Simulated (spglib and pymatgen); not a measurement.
**Ru4Pb4O13 structure problem**

Space group F-43m (No. 216); a = b = c = 10.252 Å, α = β = γ = 90.00°

```tsv
atom	site	symmetry	x	y	z
Ru	16e	.3m	0.3750	0.3750	0.3750
Pb	16e	.3m	0.8770	0.8770	0.8770
O	24g	2.mm	0.0509	0.2500	0.2500
O	24f	2.mm	0.0000	0.0000	0.3043
O	4d	-43m	0.7500	0.7500	0.7500
```

Compute the powder pattern for Co Kα radiation (λ = 1.79026 Å).

Simulated powder pattern, Co Kα, λ = 1.79026 Å (kinematic, ideal powder, no thermal factors, no anomalous dispersion; the 30 strongest lines at most, above 1 %, up to 2θ = 90°):

```tsv
2θ (°)	d (Å)	I/Imax (%)	hkl
17.40	5.919	8.2	(111)
33.67	3.091	6.9	(311)
35.21	2.959	100	(222)
40.88	2.563	38	(400)
44.74	2.352	8.1	(331)
53.96	1.973	4.7	(511)+(333)
59.20	1.812	41	(440)
62.20	1.733	3.3	(531)
70.79	1.545	42	(622)
74.45	1.480	11	(444)
77.15	1.436	1.7	(711)+(551)
84.24	1.335	2.3	(553)+(731)
88.62	1.281	6.9	(800)
```

The structure is the DFT-relaxed one (GGA, GGA+U or r2SCAN) of Materials Project entry mp-674149. Analysis: spglib and pymatgen, 0.01 Å.
